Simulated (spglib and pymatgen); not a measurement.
An unreduced description of a crystal follows.

```
Er6Co2Sn
1.0
   -4.70404     4.73390     4.89538
    0.00000     0.00000     9.79077
    4.70404     4.73390   -14.68616
Co Er Sn
4 12 2
Direct
  0.34913   0.96545   0.26707
  0.34913   0.18703   0.26707
  0.23138   0.45849   0.14932
  0.46688   0.69399   0.38482
  0.54607   0.36749   0.07013
  0.15219   0.78499   0.46401
  0.37752   0.46458   0.86876
  0.74744   0.83450   0.23868
  0.63473   0.09282   0.55267
  0.15219   0.15525   0.46401
  0.54607   0.99723   0.07013
  0.06353   0.52162   0.98147
  0.95082   0.31798   0.29546
  0.06353   0.05966   0.98147
  0.63473   0.63086   0.55267
  0.32074   0.68790   0.66538
  0.84913   0.57624   0.76707
  0.84913   0.07624   0.76707
```

Question: Determine the space group and list the independent atoms.

Answer: Orthorhombic, point group mmm, Pearson symbol oI36; the primitive cell holds 18 atoms. Sites, in one of the equivalent choices of origin:

Space group Immm (No. 71); a = 9.4081 Å, b = 9.4678 Å, c = 9.7908 Å, α = 90.00°, β = 90.00°, γ = 90.00°

```
atom  site  symmetry       x       y       z
----  ----  --------  ------  ------  ------
Er      8m       .m.  0.1969  0.0000  0.1851
Er      8l       m..  0.0000  0.2856  0.2310
Er      8n       ..m  0.2867  0.3150  0.0000
Co      4i       mm2  0.0000  0.0000  0.3892
Co      4g       m2m  0.0000  0.1178  0.0000
Sn      2b       mmm  0.5000  0.0000  0.0000
Sn      2d       mmm  0.0000  0.5000  0.0000
```

Structure: Materials Project mp-1213336, relaxed with DFT. Analysis: spglib and pymatgen, 0.01 Å.
